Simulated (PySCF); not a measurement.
Gas-phase reaction: 2 CF₂ + CH₃C(CH₃)₂CH₃ → 2 CH₂CF₂ + C₃H₈

Method: PySCF energies (xtb for GFN2) plus ideal-gas RRHO corrections (1 bar). † marks an energy on the PBE0/def2-TZVP geometry and frequencies; other levels use their own. MP2 and CCSD(T) freeze the core. 6-31G* has spherical d functions here. All species are closed-shell singlets. MP2 isn't extrapolated to the basis-set limit; its ΔH°(298 K) is -259.9 kJ in def2-SVP and -259.9 kJ in def2-TZVPP. CCSD(T) isn't extrapolated to the basis-set limit. The harmonic model lacks anharmonicity and excited electronic states, which grow with temperature; levels with a mode under 35 cm⁻¹ are left out. Internal rotation in CH₃C(CH₃)₂CH₃, C₃H₈ is treated as a harmonic vibration of one conformer, which makes the entropy rough.

| level | ΔE electronic, kJ | ΔH°(298 K), kJ | ΔS°(298 K), J/K | ΔG°(1000 K), kJ |
|---|---|---|---|---|
| BLYP/def2-TZVP† | -294 | -286 | 11 | -295 |
| CCSD(T)/def2-SVP† | -245 | -237 | 11 | -246 |
| GFN2-xTB | -414 | -413 | 12 | -424 |
| HF/6-31G* | -236 | -228 | 12 | -237 |
| HF/def2-TZVP† | -247 | -239 | 11 | -248 |
| MP2/def2-SVP† | -268 | -260 | 11 | -269 |
| PBE/def2-TZVP† | -296 | -288 | 11 | -297 |
ΔH° is lowest at GFN2-xTB and highest at HF/6-31G*. No reference value is set beside these.
